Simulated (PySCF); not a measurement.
B(OH)2(OSiMe3), SMILES B(O[Si](C)(C)C)(O)O (C3H11BO3Si), singlet at its GFN2-xTB optimised geometry (Å):

```
19

B     -1.7040    -0.0061     0.0000
O     -2.3769    -1.2007     0.0007
H     -3.3327    -1.1555     0.0042
O     -2.3371     1.2007     0.0000
H     -3.2932     1.1876     0.0016
O     -0.3712    -0.0061     0.0000
Si     0.9040    -1.0335    -0.0118
C      0.9234    -2.0169    -1.6476
C      2.4073     0.1263     0.1228
C      0.8049    -2.2274     1.4740
H      1.7803    -2.6803    -1.7105
H      0.9602    -1.3510    -2.5055
H      0.0268    -2.6228    -1.7437
H      2.4428     0.8283    -0.7045
H      3.3327    -0.4401     0.1153
H      2.3826     0.7067     1.0400
H     -0.1090    -2.8132     1.4327
H      0.8008    -1.6841     2.4151
H      1.6421    -2.9179     1.4975
```

Calculation: PBE0/def2-SVP (PySCF).

Map of the electron localisation function on the plane z = 1.0 Å:

```
|                             |
|                             |
|                             |
|                             |
|                             |
|                             |
|                             |
|                             |
|       .-=:                  |
|      .-**=        :=-.      |
|    .::=##=       =%@%+.     |
|    :--=#*-  .:   #@@@%:     |
|     ..-++: .=+.  %@@@%:     |
|       .--.:=**:  *@@@*.     |
|        ...-+*+: .=#%*=--.   |
|       .--.:==-:.:===-+##=   |
|    .::-++: ...:---:::+%%=   |
|    :--+#*:   :*%#=.  :++:   |
|    ..:+##-   +%@@*.         |
|      .-**.  -*#%%*-         |
|       .-.  *%%#=*##-        |
|           .@@@%+%@@%-       |
|           +@@@#=%@@@*       |
|           =@@@=.*@@@+       |
|            =*=. :#%*.       |
|                  ..         |
|                             |
|                             |
|                             |
```
Scale: ten equal steps from 0.000 (start of ' ') to 1.000 (end of '@'), in the order ' .:-=+*#%@'; x runs from -5.50 to 5.50, y from -5.50 (bottom) to 5.50 (top).
